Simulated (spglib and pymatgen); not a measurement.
Space group C2/m (No. 12); a = 10.6243 Å, b = 6.1512 Å, c = 6.2210 Å, α = 90.00°, β = 124.97°, γ = 90.00°

```
atom  site  symmetry       x       y       z
----  ----  --------  ------  ------  ------
Ba      4i         m  0.2461  0.0000  0.2384
La      2c       2/m  0.5000  0.5000  0.5000
Nb      2b       2/m  0.0000  0.5000  0.0000
O       4i         m  0.2721  0.0000  0.7032
O       8j         1  0.4615  0.2325  0.1884
```

### Question
Generate every atomic position in the conventional cell.

### Answer
20 atoms, in fractional coordinates:

```csv
atom,x,y,z
Ba,0.2461,0.0000,0.2384
Ba,0.2539,0.5000,0.7616
Ba,0.7461,0.5000,0.2384
Ba,0.7539,0.0000,0.7616
La,0.0000,0.0000,0.5000
La,0.5000,0.5000,0.5000
Nb,0.0000,0.5000,0.0000
Nb,0.5000,0.0000,0.0000
O,0.2279,0.5000,0.2968
O,0.2721,0.0000,0.7032
O,0.7279,0.0000,0.2968
O,0.7721,0.5000,0.7032
O,0.0385,0.2675,0.8116
O,0.0385,0.7325,0.8116
O,0.4615,0.2325,0.1884
O,0.4615,0.7675,0.1884
O,0.5385,0.2325,0.8116
O,0.5385,0.7675,0.8116
O,0.9615,0.2675,0.1884
O,0.9615,0.7325,0.1884
```

Coordinates from mp-553281 of the Materials Project (computed, not measured). By spglib and pymatgen, symprec 0.01 Å.
